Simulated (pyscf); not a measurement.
PySCF, gas phase, ωB97X-D3(BJ)/def2-SVP geometries.

**Question.** For `[Cl][GeH3]` + `[BH2][OH]` → `[BH2][O][GeH3]` + `[ClH]`, a four-centre exchange (singlet surface; Cl–Ge, H–O broken, Ge–O, Cl–H formed), PBE/def2-TZVP gives ΔE‡ = 0.97 eV and ΔE = +0.55 eV (zero: the separated reactants). In which direction and how far do B3LYP-D3(BJ)/def2-TZVP, PBE0-D3(BJ)/def2-TZVP, ωB97M-D3(BJ)/def2-TZVP move these?

**Answer.** B3LYP-D3(BJ): ΔE‡ = 0.99 eV, ΔE = +0.50 eV; PBE0-D3(BJ): ΔE‡ = 0.99 eV, ΔE = +0.56 eV; ωB97M-D3(BJ): ΔE‡ = 1.05 eV, ΔE = +0.51 eV. PBE's barrier lies under all of them, by 0.02 to 0.08 eV. Its reaction energy lies among theirs. On the reactant side the descent ends in a complex, 0.19 eV under the separated species and 1.23 eV under the saddle at ωB97X-D3(BJ)/def2-TZVP. On the product side the descent ends in a complex, 0.25 eV under the separated species and 0.75 eV under the saddle at ωB97X-D3(BJ)/def2-TZVP. One saddle was located; it need not be the lowest between these sides. Elements up to Kr have no core potential and no relativistic terms here.
